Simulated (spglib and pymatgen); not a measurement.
# Nb$_{3}$SnH: a form to analyse

The cell below is in an arbitrary setting: basis, origin, orientation and order of atoms are not standard.

```yaml
crystal:
  lattice:
    - [4.20213, -0.51875, -3.33860]
    - [-0.28376, 1.25984, -9.22579]
    - [7.26264, 2.27888, 0.07882]
  atoms:
    - { symbol: H, position: [0.80746, 0.05708, 0.55721] }
    - { symbol: H, position: [0.06796, 0.80358, 0.80371] }
    - { symbol: Nb, position: [0.07147, 0.79657, 0.54670] }
    - { symbol: Nb, position: [0.57147, 0.79657, 0.04670] }
    - { symbol: Nb, position: [0.83172, 0.55118, 0.55131] }
    - { symbol: Nb, position: [0.55074, 0.31272, 0.81285] }
    - { symbol: Nb, position: [0.81448, 0.05814, 0.05827] }
    - { symbol: Nb, position: [0.03714, 0.31604, 0.81617] }
    - { symbol: Sn, position: [0.81962, 0.30308, 0.30321] }
    - { symbol: Sn, position: [0.80564, 0.80774, 0.30787] }
```

Find the space group, the conventional cell and the occupied Wyckoff positions.

Orthorhombic, point group mm2, Pearson symbol oS20; the primitive cell holds 10 atoms. Sites, in one of the equivalent choices of origin:

Space group Ama2 (No. 40); a = 5.3733 Å, b = 7.6408 Å, c = 7.6099 Å, α = β = γ = 90.00°

| atom | site | symmetry | x | y | z |
|---|---|---|---|---|---|
| Nb | 4b | m.. | 0.7500 | 0.1273 | 0.3802 |
| Nb | 4a | ..2 | 0.0000 | 0.0000 | 0.9913 |
| Nb | 4b | m.. | 0.2500 | 0.1176 | 0.6283 |
| Sn | 4b | m.. | 0.2500 | 0.2477 | 0.2501 |
| H | 4b | m.. | 0.7500 | 0.1267 | 0.1251 |

Coordinates from mp-1220590 of the Materials Project (computed, not measured). Analysis: spglib and pymatgen, 0.01 Å.
